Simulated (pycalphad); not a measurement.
**Phase fractions of Al-5.99Zn-0.32Sn (at.%)**

CALPHAD calculation (pycalphad, COST 507 light-alloy database (1999)), 1 atm. The data set is of 1999 and partly superseded. Phase fractions are per mole of atoms.

```
T (K)  liquid    fcc  hcp (Zn)  bct (Sn)
-----  ------  -----  --------  --------
940     1.000      -         -         -
900     0.556  0.444         -         -
860     0.058  0.942         -         -
820     0.015  0.985         -         -
780     0.007  0.993         -         -
740     0.005  0.995         -         -
700     0.005  0.995         -         -
660     0.004  0.996         -         -
620     0.004  0.996         -         -
580     0.004  0.996         -         -
540     0.004  0.996         -         -
500     0.004  0.996         -         -
460         -  0.987     0.010     0.003
420         -  0.968     0.028     0.003
380         -  0.956     0.041     0.003
```
